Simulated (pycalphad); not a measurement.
Phase fractions of Zn-55.73Sn (at.%)

Computed with pycalphad from the COST 507 light-alloy database (1999), at 1 atm. The data set is of 1999 and partly superseded. Amounts are mole fractions of atoms.

```
T (K)  LIQUID  HCP_ZN  BCT_A5
-----  ------  ------  ------
600     1.000       -       -
560     0.834   0.166       -
520     0.722   0.278       -
480     0.654   0.346       -
440         -       ?       ?
400         -   0.441   0.559
360         -   0.441   0.559
320         -   0.442   0.558
```

Task: Complete the blanks.

Result: 
- 440, HCP_ZN: 0.440
- 440, BCT_A5: 0.560

HCP_ZN is hcp (Zn); BCT_A5 is bct (Sn).
